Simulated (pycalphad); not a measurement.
An equivalent pycalphad script:

```python
from pycalphad import Database, equilibrium, calculate, variables as v
import numpy as np
db = Database('COST507.tdb')
comps = ['AL', 'SN', 'ZN', 'VA']
phases = ['BCT_A5', 'FCC_A1', 'HCP_ZN', 'LIQUID']
eq = equilibrium(db, comps, phases, {v.X('SN'): 0.0977, v.X('ZN'): 0.0224, v.T: np.arange(1100, 349, -40), v.P: 101325, v.N: 1}, output=['HM', 'SM'])
```

CALPHAD calculation (pycalphad, COST 507 light-alloy database (1999)), 1 atm. The data set is of 1999 and partly superseded. Amounts are mole fractions of atoms.

Results at three of the temperatures:

```
T = 1020.00 K, P = 101325 Pa, N = 1 mol of atoms
G = -49731 J/mol, H = 33138 J/mol, S = 81.24 J/(mol K)  (SER reference)
chemical potentials (J/mol): Al -44971, Sn -83828, Zn -88009
phase             fraction      x(Al)      x(Sn)      x(Zn)
LIQUID              1.0000     0.8799     0.0977     0.0224
```

```
T = 460.00 K, P = 101325 Pa, N = 1 mol of atoms
G = -15265 J/mol, H = 4489 J/mol, S = 42.94 J/(mol K)  (SER reference)
chemical potentials (J/mol): Al -14048, Sn -24624, Zn -22262
phase             fraction      x(Al)      x(Sn)      x(Zn)
FCC_A1              0.9014     0.9755   1.42e-05     0.0245
BCT_A5              0.0986     0.0058     0.9909     0.0032
```

```
T = 420.00 K, P = 101325 Pa, N = 1 mol of atoms
G = -13596 J/mol, H = 3418 J/mol, S = 40.51 J/(mol K)  (SER reference)
chemical potentials (J/mol): Al -12514, Sn -22128, Zn -18862
phase             fraction      x(Al)      x(Sn)      x(Zn)
FCC_A1              0.9016     0.9755   4.16e-06     0.0245
BCT_A5              0.0984     0.0031     0.9933     0.0035
```

Changes of the phase set, refined by bisection:

| T (K) | phases above | phases below |
|---|---|---|
| 882.1 | liquid | fcc + liquid |
| 489.4 | fcc + liquid | bct (Sn) + fcc + liquid |
| 486.2 | bct (Sn) + fcc + liquid | bct (Sn) + fcc |
| 395.8 | bct (Sn) + fcc | bct (Sn) + fcc + hcp (Zn) |

FCC_A1 is fcc; BCT_A5 is bct (Sn).
